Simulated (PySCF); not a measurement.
Gas-phase reaction: Sn(OH)2 + 2 OH ⇌ SnO2 + 2 H2O

Energies from PySCF (xtb for GFN2), thermal terms from the rigid-rotor harmonic-oscillator model, ideal gas at 1 bar. † marks an energy on the PBE0/def2-TZVP geometry and frequencies; other levels use their own. CCSD(T) freezes the core. Open shells (unrestricted): OH (multiplicity 2, electronic degeneracy 4); the rest are closed-shell singlets. GFN2 has no spin-polarisation term. Spin-orbit splitting is ignored; it lowers the true energy and changes the entropy of OH. B3LYP is the form with VWN-RPA correlation. Sn: scalar-relativistic def2 core potential, no spin-orbit coupling. Sn(OH)2, SnO2: computed as isolated molecules; such fragments, hydroxides, amides, oligomers or adducts are transient or little studied in the gas. CCSD(T) isn't extrapolated to the basis-set limit; its ΔH°(298 K) is -76.8 kJ in def2-SVP and -129.1 kJ in def2-TZVPP. The harmonic model lacks anharmonicity and excited electronic states, which grow with temperature; levels with a mode under 35 cm⁻¹ are left out. Internal rotation in Sn(OH)2 is treated as a harmonic vibration of one conformer, which makes the entropy rough. Warning, large T1 diagnostic: SnO2 (CCSD(T)/def2-SVP†).

```csv
level,"ΔE electronic, kJ","ΔH°(298 K), kJ","ΔS°(298 K), J/K","ΔG°(1400 K), kJ"
B3LYP/def2-TZVP†,-114,-101,-30,-45
CCSD(T)/def2-SVP†,-90,-77,-30,-21
GFN2-xTB,-328,-316,-30,-257
PBE/def2-SVP,-155,-142,-28,-89
PBE/def2-TZVP†,-189,-175,-30,-120
PBE0/def2-QZVP†,-118,-104,-30,-49
PBE0/def2-SVP†,-69,-56,-30,0
ωB97M-V/def2-TZVP†,-104,-91,-30,-35
ωB97X-V/def2-TZVP†,-106,-92,-30,-37
```
ΔH° is lowest at GFN2-xTB and highest at PBE0/def2-SVP†. No reference value is set beside these.
